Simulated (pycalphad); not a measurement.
All values are pycalphad results on the COST 507 light-alloy database (1999) (1 atm), not direct measurements. No gas phase is included, though pure Zn would boil below 1077 °C. These are 1990s assessments: newer ones move some temperatures and phases. Amounts are mole fractions of atoms.

Q: Give the equilibrium state of Cu-1.72Zn (at.%) at 1077 °C.

A: fcc, fraction 0.823, with 1.6 Zn at.%; liquid, fraction 0.177, with 2.2 Zn at.%.
